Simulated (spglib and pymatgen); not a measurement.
# TlVCl3 structure problem

Here is the system:

```
TlVCl3
1.0
    6.92213     0.00000     0.00000
   -3.46106     5.99474     0.00000
    0.00000     0.00000     6.15464
V Tl Cl
2 2 6
Cartesian
  0.00000   0.00000   3.07732
  0.00000   0.00000   0.00000
  3.46106   1.99825   1.53866
  0.00000   3.99649   4.61598
  1.68898   0.97513   4.61598
  1.77208   5.01961   1.53866
  0.00000   1.95027   1.53866
  3.46106   4.04447   4.61598
  5.23315   0.97513   4.61598
 -1.77208   5.01961   1.53866
```

Q: What is the symmetry of this crystal? Give space group, standard cell and sites.

A: Hexagonal, point group 6/mmm, Pearson symbol hP10; the primitive cell holds 10 atoms. Sites, in one of the equivalent choices of origin:

Space group P6₃/mmc (No. 194); a = 6.9221 Å, b = 6.9221 Å, c = 6.1546 Å, α = 90.00°, β = 90.00°, γ = 120.00°

| atom | site | symmetry | x | y | z |
|---|---|---|---|---|---|
| V | 2a | -3m. | 0.0000 | 0.0000 | 0.0000 |
| Tl | 2d | -6m2 | 0.6667 | 0.3333 | 0.2500 |
| Cl | 6h | mm2 | 0.1627 | 0.3253 | 0.2500 |

The structure is the DFT-relaxed one (GGA, GGA+U or r2SCAN) of Materials Project entry mp-1206817. Worked out with spglib and pymatgen to 0.01 Å.
